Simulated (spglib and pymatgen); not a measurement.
# Er2Co7B3: one structure

```cif
data_B6Co14Er4
_chemical_formula_sum 'Er4 Co14 B6'
_space_group_name_H-M_alt 'P6/mmm'
_space_group_IT_number 191
_space_group_name_Hall '-P 6 2'
_cell_length_a 4.99480
_cell_length_b 4.99480
_cell_length_c 12.78416
_cell_angle_alpha 90.000
_cell_angle_beta 90.000
_cell_angle_gamma 120.000
loop_
_atom_site_label
_atom_site_type_symbol
_atom_site_symmetry_multiplicity
_atom_site_Wyckoff_symbol
_atom_site_fract_x
_atom_site_fract_y
_atom_site_fract_z
_atom_site_occupancy
Er1 Er 1 a 0.00000 0.00000 0.00000 1
Er2 Er 1 b 0.00000 0.00000 0.50000 1
Er3 Er 2 e 0.00000 0.00000 0.26080 1
Co1 Co 2 c 0.33333 0.66667 0.00000 1
Co2 Co 6 i 0.50000 0.50000 0.15480 1
Co3 Co 6 i 0.50000 0.50000 0.38450 1
B1 B 2 d 0.33333 0.66667 0.50000 1
B2 B 4 h 0.33333 0.66667 0.26840 1
```

Compute the powder pattern for Cu Kα radiation (λ = 1.54184 Å).

Simulated powder pattern, Cu Kα, λ = 1.54184 Å (kinematic, ideal powder, no thermal factors, no anomalous dispersion; the 30 strongest lines at most, above 1 %, up to 2θ = 90°):

```json
[
 {"2θ (°)": "20.53", "d (Å)": "4.326", "I/Imax (%)": "30", "hkl": "(1 0 -1 0)"},
 {"2θ (°)": "27.92", "d (Å)": "3.196", "I/Imax (%)": "1.7", "hkl": "(0004)"},
 {"2θ (°)": "34.90", "d (Å)": "2.571", "I/Imax (%)": "100", "hkl": "(1 0 -1 4)"},
 {"2θ (°)": "35.10", "d (Å)": "2.557", "I/Imax (%)": "3.5", "hkl": "(0005)"},
 {"2θ (°)": "35.96", "d (Å)": "2.497", "I/Imax (%)": "26", "hkl": "(1 1 -2 0)"},
 {"2θ (°)": "38.71", "d (Å)": "2.326", "I/Imax (%)": "2.5", "hkl": "(1 1 -2 2)"},
 {"2θ (°)": "41.00", "d (Å)": "2.201", "I/Imax (%)": "8.4", "hkl": "(1 0 -1 5)"},
 {"2θ (°)": "41.76", "d (Å)": "2.163", "I/Imax (%)": "87", "hkl": "(2 0 -2 0)"},
 {"2θ (°)": "41.93", "d (Å)": "2.155", "I/Imax (%)": "5.4", "hkl": "(1 1 -2 3)"},
 {"2θ (°)": "42.39", "d (Å)": "2.133", "I/Imax (%)": "1.9", "hkl": "(2 0 -2 1)"},
 {"2θ (°)": "42.42", "d (Å)": "2.131", "I/Imax (%)": "1.9", "hkl": "(0006)"},
 {"2θ (°)": "46.13", "d (Å)": "1.968", "I/Imax (%)": "79", "hkl": "(1 1 -2 4)"},
 {"2θ (°)": "49.94", "d (Å)": "1.826", "I/Imax (%)": "2.1", "hkl": "(0007)"},
 {"2θ (°)": "55.66", "d (Å)": "1.651", "I/Imax (%)": "1.9", "hkl": "(2 0 -2 5)"},
 {"2θ (°)": "56.27", "d (Å)": "1.635", "I/Imax (%)": "5.3", "hkl": "(2 1 -3 0)"},
 {"2θ (°)": "57.69", "d (Å)": "1.598", "I/Imax (%)": "7.9", "hkl": "(0008)"},
 {"2θ (°)": "61.90", "d (Å)": "1.499", "I/Imax (%)": "6.0", "hkl": "(1 0 -1 8)"},
 {"2θ (°)": "63.96", "d (Å)": "1.456", "I/Imax (%)": "34", "hkl": "(2 1 -3 4)"},
 {"2θ (°)": "64.64", "d (Å)": "1.442", "I/Imax (%)": "4.8", "hkl": "(3 0 -3 0)"},
 {"2θ (°)": "65.74", "d (Å)": "1.420", "I/Imax (%)": "2.2", "hkl": "(0009)"},
 {"2θ (°)": "67.07", "d (Å)": "1.395", "I/Imax (%)": "1.8", "hkl": "(2 0 -2 7)"},
 {"2θ (°)": "68.07", "d (Å)": "1.377", "I/Imax (%)": "3.5", "hkl": "(2 1 -3 5)"},
 {"2θ (°)": "69.88", "d (Å)": "1.346", "I/Imax (%)": "9.4", "hkl": "(1 1 -2 8)"},
 {"2θ (°)": "71.83", "d (Å)": "1.314", "I/Imax (%)": "20", "hkl": "(3 0 -3 4)"},
 {"2θ (°)": "73.71", "d (Å)": "1.285", "I/Imax (%)": "14", "hkl": "(2 0 -2 8)"},
 {"2θ (°)": "76.25", "d (Å)": "1.249", "I/Imax (%)": "19", "hkl": "(2 2 -4 0)"},
 {"2θ (°)": "79.97", "d (Å)": "1.200", "I/Imax (%)": "2.1", "hkl": "(3 1 -4 0)"},
 {"2θ (°)": "80.98", "d (Å)": "1.187", "I/Imax (%)": "9.7", "hkl": "(2 0 -2 9)"},
 {"2θ (°)": "84.84", "d (Å)": "1.143", "I/Imax (%)": "5.3", "hkl": "(2 1 -3 8)"},
 {"2θ (°)": "86.69", "d (Å)": "1.123", "I/Imax (%)": "15", "hkl": "(3 1 -4 4)"}
]
```

The structure is the DFT-relaxed one (GGA, GGA+U or r2SCAN) of Materials Project entry mp-1190704. Worked out with spglib and pymatgen to 0.01 Å.
